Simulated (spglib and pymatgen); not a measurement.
## NaTm(SO4)2 in P2₁/m

Space group P2₁/m (No. 11); a = 4.7595 Å, b = 6.8503 Å, c = 9.8968 Å, α = 90.00°, β = 97.22°, γ = 90.00°

```
atom  site  symmetry       x       y       z
----  ----  --------  ------  ------  ------
Na      2e         m  0.1159  0.2500  0.3629
Tm      2e         m  0.1461  0.2500  0.8247
S       2e         m  0.6493  0.2500  0.0708
S       2e         m  0.3347  0.7500  0.3963
O       2e         m  0.6603  0.2500  0.4560
O       2e         m  0.3685  0.2500  0.6381
O       4f         1  0.7604  0.0752  0.1478
O       2e         m  0.3343  0.2500  0.0518
O       2e         m  0.2631  0.7500  0.0699
O       4f         1  0.1764  0.5785  0.3292
```

Q: Generate every atomic position in the conventional cell.

A: 24 atoms, in fractional coordinates:

```csv
atom,x,y,z
Na,0.1159,0.2500,0.3629
Na,0.8841,0.7500,0.6371
Tm,0.1461,0.2500,0.8247
Tm,0.8539,0.7500,0.1753
S,0.3507,0.7500,0.9292
S,0.6493,0.2500,0.0708
S,0.3347,0.7500,0.3963
S,0.6653,0.2500,0.6037
O,0.3397,0.7500,0.5440
O,0.6603,0.2500,0.4560
O,0.3685,0.2500,0.6381
O,0.6315,0.7500,0.3619
O,0.2396,0.5752,0.8522
O,0.2396,0.9248,0.8522
O,0.7604,0.0752,0.1478
O,0.7604,0.4248,0.1478
O,0.3343,0.2500,0.0518
O,0.6657,0.7500,0.9482
O,0.2631,0.7500,0.0699
O,0.7369,0.2500,0.9301
O,0.1764,0.5785,0.3292
O,0.1764,0.9215,0.3292
O,0.8236,0.0785,0.6708
O,0.8236,0.4215,0.6708
```

Structure: Materials Project mp-7719, relaxed with DFT. (spglib and pymatgen; tolerance 0.01 Å.)
